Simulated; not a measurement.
Input (revPBE/def2-TZVPD):

Input for the program:
```yaml
crystal:
  periodic: [false, false, false]
  atoms:
    - {symbol: O, position_ang: [0.09041697, 1.37791382, -0.18779456]}
    - {symbol: C, position_ang: [-0.00982598, -0.13004891, 0.40195624]}
    - {symbol: H, position_ang: [0.91810424, 1.83476373, 0.04877502]}
    - {symbol: H, position_ang: [-0.00181154, 0.04836753, 1.47563666]}
    - {symbol: C, position_ang: [-1.32283362, -0.63858445, -0.10532915]}
    - {symbol: C, position_ang: [1.22945583, -0.80489250, -0.09674474]}
    - {symbol: H, position_ang: [-1.33371987, -0.70917591, -1.19240562]}
    - {symbol: H, position_ang: [1.23837083, -0.87677422, -1.18375461]}
    - {symbol: H, position_ang: [-2.16546243, -0.03824823, 0.24093732]}
    - {symbol: H, position_ang: [2.14052577, -0.31882789, 0.25542016]}
    - {symbol: H, position_ang: [-1.46007508, -1.64261112, 0.30298611]}
    - {symbol: H, position_ang: [1.23250793, -1.81806075, 0.31204239]}
    - {symbol: H, position_ang: [-0.67255296, 1.93841150, 0.04342497]}
basis:
  gaussian:
    orbitals: def2-TZVPD
hamiltonian:
  xc: {name: revPBE}
total_charge: 1
output: {forces: true}
```

Output:

```
Functional definition: revPBE
integrals: 0.12 GiB planned
1165 factors; their error is unknown
mean field: 1.19 GiB planned
mean field evaluation 1: about -5275.1930 eV, gradient 1.0e2 eV
mean field evaluation 2: about -5236.8071 eV, gradient 1.6e2 eV
mean field evaluation 4: about -5297.3094 eV, gradient 1.6e1 eV
mean field evaluation 8: about -5297.8023 eV, gradient 2.8e-1 eV
mean field evaluation 16: about -5297.7477 eV, gradient 4.2e-4 eV
mean field -5297.74765744 eV, -194.6886354686 hartree, gradient 8.8e-6 eV, S^2 0.000000; 0 other end points of the search recorded, 0 dependent functions left out
the calculation of the forces begins
reference -5297.74771433 eV, -194.6886375594 hartree; 17, 17 occupied and 215, 215 virtual orbitals, 1165 factors
Total energy: -5297.74771433 eV, -194.6886375594 hartree
Atom 0 at     0.090417     1.377914    -0.187795 Å, force    -0.007668    -0.139995    -0.432368 eV/Å
Atom 1 at    -0.009826    -0.130049     0.401956 Å, force    -0.001773    -0.029664    -0.047647 eV/Å
Atom 2 at     0.918104     1.834764     0.048775 Å, force     0.298872     0.191153     0.157340 eV/Å
Atom 3 at    -0.001812     0.048368     1.475637 Å, force     0.001355     0.039352     0.359627 eV/Å
Atom 4 at    -1.322834    -0.638584    -0.105329 Å, force     0.010403     0.057561    -0.007759 eV/Å
Atom 5 at     1.229456    -0.804893    -0.096745 Å, force    -0.002793     0.058421    -0.007804 eV/Å
Atom 6 at    -1.333720    -0.709176    -1.192406 Å, force    -0.030571    -0.046121    -0.300508 eV/Å
Atom 7 at     1.238371    -0.876774    -1.183755 Å, force     0.026340    -0.049829    -0.300317 eV/Å
Atom 8 at    -2.165462    -0.038248     0.240937 Å, force    -0.257597     0.139739     0.099820 eV/Å
Atom 9 at     2.140526    -0.318828     0.255420 Å, force     0.272878     0.105173     0.101604 eV/Å
Atom 10 at    -1.460075    -1.642611     0.302986 Å, force    -0.057204    -0.274563     0.111166 eV/Å
Atom 11 at     1.232508    -1.818061     0.312042 Å, force     0.020345    -0.279616     0.111427 eV/Å
Atom 12 at    -0.672553     1.938411     0.043425 Å, force    -0.272587     0.228389     0.155418 eV/Å
Dipole moment:     0.040521     0.633175     0.219083 e Å
```

It need not be the lowest isomer of its formula.
